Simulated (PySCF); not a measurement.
Gas-phase reaction: 3 InBr + 3 HBr = 2 InBr₃ + InH₃

Computed with PySCF and rigid-rotor harmonic-oscillator thermochemistry at 1 bar. † marks an energy on the PBE0/def2-TZVP geometry and frequencies; other levels use their own. MP2 and CCSD(T) freeze the core. All species are closed-shell singlets. B3LYP is the form with VWN-RPA correlation. In: scalar-relativistic def2 core potential, no spin-orbit coupling. Br: all electrons, no relativistic terms. InH₃: computed as isolated molecules; such fragments, hydroxides, amides, oligomers or adducts are transient or little studied in the gas. MP2 isn't extrapolated to the basis-set limit; its ΔH°(298 K) is -162.9 kJ in def2-SVP and -100.8 kJ in def2-TZVPP. CCSD(T) isn't extrapolated to the basis-set limit; its ΔH°(298 K) is -110.3 kJ in def2-SVP and -105.6 kJ in def2-TZVPP. The harmonic model lacks anharmonicity and excited electronic states, which grow with temperature; levels with a mode under 35 cm⁻¹ are left out. Soft modes under 120 cm⁻¹ make the harmonic entropy rough for InBr₃.

```json
[
 {"level": "B3LYP/def2-TZVP†", "ΔE electronic, kJ": "-20", "ΔH°(298 K), kJ": "-21", "ΔS°(298 K), J/K": "-396", "ΔG°(1000 K), kJ": "365"},
 {"level": "BLYP/def2-TZVP†", "ΔE electronic, kJ": "29", "ΔH°(298 K), kJ": "28", "ΔS°(298 K), J/K": "-396", "ΔG°(1000 K), kJ": "414"},
 {"level": "CCSD(T)/def2-SVP†", "ΔE electronic, kJ": "-109", "ΔH°(298 K), kJ": "-110", "ΔS°(298 K), J/K": "-396", "ΔG°(1000 K), kJ": "277"},
 {"level": "MP2/def2-TZVPP†", "ΔE electronic, kJ": "-99", "ΔH°(298 K), kJ": "-101", "ΔS°(298 K), J/K": "-396", "ΔG°(1000 K), kJ": "286"},
 {"level": "PBE/def2-SVP", "ΔE electronic, kJ": "-47", "ΔH°(298 K), kJ": "-49", "ΔS°(298 K), J/K": "-392", "ΔG°(1000 K), kJ": "332"},
 {"level": "PBE0/def2-SVP†", "ΔE electronic, kJ": "-83", "ΔH°(298 K), kJ": "-85", "ΔS°(298 K), J/K": "-396", "ΔG°(1000 K), kJ": "302"},
 {"level": "ωB97M-V/def2-TZVP†", "ΔE electronic, kJ": "-130", "ΔH°(298 K), kJ": "-131", "ΔS°(298 K), J/K": "-396", "ΔG°(1000 K), kJ": "255"}
]
```
ΔH° is lowest at ωB97M-V/def2-TZVP† and highest at BLYP/def2-TZVP†. No reference value is set beside these.
